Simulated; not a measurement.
# Band edges and screening of 1T-CdX₂ layers

How do lattice constant, gap, band edges against the vacuum and out-of-plane screening change with the anion?

**Method.** Plane waves with PAW datasets (the program's set soft_2), PBE with D3(BJ) or D4 dispersion as listed, spin-polarised where a moment is listed. Cell and atoms are relaxed, then single points with 18 Å of vacuum and a dipole correction give the bands along the symmetry path and the vacuum levels; the slope of the dipole p over the fields up to 0.1 V/Å along the normal (atoms held, so electronic screening alone; stronger fields, where run, are left out of the fit) is quoted as p/(ε₀AE), the thickness of a perfect conductor with the same dipole.

What came out:

| layer | upper / lower face | dispersion | moment (μB a cell) | a (Å) | gap (eV) | ionisation energy (eV) | affinity (eV) | work function (eV) | vacuum step (eV) | outer atoms apart (Å) | equivalent conductor (Å) |
| --- | --- | --- | --- | --- | --- | --- | --- | --- | --- | --- | --- |
| 1T-CdF2 | F / F | D4 | - | 3.53 | 3.88 | 8.81 | 4.93 | - | 0.00 | 2.01 | 2.36 |
| 1T-CdCl2 | Cl / Cl | D3 | - | 3.85 | 3.97 | 7.99 | 4.02 | - | 0.00 | 2.91 | 4.00 |
| 1T-CdClBr | Cl / Br | D3 | - | 3.92 | 3.35 | 7.42 | 4.07 | - | +0.19 | 3.04 | 4.32 |
| 1T-CdBr2 | Br / Br | D3 | - | 3.99 | 3.30 | 7.21 | 3.91 | - | 0.00 | 3.17 | 4.65 |
| 1T-CdClI | Cl / I | D3 | - | 4.07 | 2.42 | 6.50 | 4.08 | - | +0.47 | 3.16 | 4.70 |
| 1T-CdBrI | Br / I | D3 | - | 4.13 | 2.58 | 6.47 | 3.89 | - | +0.31 | 3.31 | 5.04 |

**Reading.** The rows are sorted by lattice constant, from 3.53 Å (1T-CdF2) to 4.13 Å (1T-CdBrI). All of the 6 layers have a gap over 0.05 eV, from 2.42 eV (1T-CdClI) to 3.97 eV (1T-CdCl2). The equivalent conductor thickness less the distance between the outer atoms runs from +0.3 to +1.7 Å. Among these the gap falls loosely with the lattice constant (correlation −0.82). Ionisation energies on the upper face run from 6.47 eV (1T-CdBrI) to 8.81 eV (1T-CdF2). Layers without a mirror or inversion between their faces carry a dipole and a step between the vacuum levels, largest in 1T-CdClI, 0.47 eV.

What the numbers leave out: PBE gaps usually lie under quasiparticle gaps, and spin-orbit coupling and excitons are left out. The layers are built from prototypes, and no phonons were run to test their stability; OH-capped layers and open-shell layers run without spin are not listed. In the rows with elements from Sb on, spin-orbit coupling can change gaps by tenths of an eV. Edges and work functions are for the upper face; the vacuum step is the upper vacuum level less the lower. D3 and D4 rows are mixed, which blurs small differences in the lattice constant. The table is a selection: not every member that was run is listed.

Wall times in the study that this comes from, which may hold more runs than are used here (3 atoms), on shared hosts:

| run | level | formula | k-mesh | cutoff | hardware | runs | wall time |
| --- | --- | --- | --- | --- | --- | --- | --- |
| cell relaxation | PBE-D4 | CdF2 | 12×12×1 | 420 eV | 2 threads of Arm Neoverse V2 | 1 | 69 s |
| SCF, bands and DOS | PBE-D4 | CdF2 | 18×18×1 | 420 eV | 2 threads of Arm Neoverse V2 | 2 | 23 to 24 s each |
| SCF and bands | PBE-D4 | CdF2 | 18×18×1 | 420 eV | 2 threads of Arm Neoverse V2 | 4 | 15 to 16 s each |
| SCF | LDA | CdF2 | 12×12×1 | 420 eV | 2 threads of Arm Neoverse V2 | 2 | 5.7 s each |
| SCF | PBE | CdF2 | 12×12×1 | 420 eV | 2 threads of Arm Neoverse V2 | 2 | 5.8 to 5.9 s each |
| SCF | r2SCAN | CdF2 | 12×12×1 | 500 eV | 2 threads of Arm Neoverse V2 | 2 | 15 to 16 s each |
| SCF | HSE06 | CdF2 | 12×12×1 | 420 eV | 2 threads of Arm Neoverse V2 | 2 | 3.3 min each |
| cell relaxation | PBE-D3(BJ) | CdCl2; CdBrCl | 12×12×1 | 420 eV | 2 threads of Arm Neoverse V1 | 2 | 41 to 74 s each |
| SCF, bands and DOS | PBE-D3(BJ) | CdCl2; CdBrCl | 12×12×1 | 420 eV | 2 threads of Arm Neoverse V1 | 3 | 13 to 20 s each |
| SCF and bands | PBE-D3(BJ) | CdCl2; CdBrCl | 12×12×1 | 420 eV | 2 threads of Arm Neoverse V1 | 6 | 12 to 13 s each |
| SCF and bands | PBE, spin-orbit | CdCl2 | 12×12×1 | 420 eV | 2 threads of Arm Neoverse V1 | 2 | 65 to 66 s each |
| cell relaxation | PBE-D3(BJ) | CdBr2; CdICl | 12×12×1 | 420 eV | 2 threads of Intel Xeon 6975P-C (Granite Rapids) | 2 | 26 to 42 s each |
| SCF, bands and DOS | PBE-D3(BJ) | CdBr2; CdICl | 12×12×1 | 420 eV | 2 threads of Intel Xeon 6975P-C (Granite Rapids) | 2 | 5.4 to 7.2 s each |
| SCF and bands | PBE-D3(BJ) | CdBr2; CdICl | 12×12×1 | 420 eV | 2 threads of Intel Xeon 6975P-C (Granite Rapids) | 4 | 5.4 to 7.5 s each |
| cell relaxation | PBE-D3(BJ) | CdIBr | 12×12×1 | 420 eV | 2 threads of Arm Neoverse V2 | 1 | 1.7 min |
| SCF, bands and DOS | PBE-D3(BJ) | CdIBr | 12×12×1 | 420 eV | 2 threads of Arm Neoverse V2 | 1 | 14 s |
| SCF and bands | PBE-D3(BJ) | CdIBr | 12×12×1 | 420 eV | 2 threads of Arm Neoverse V2 | 2 | 14 s each |
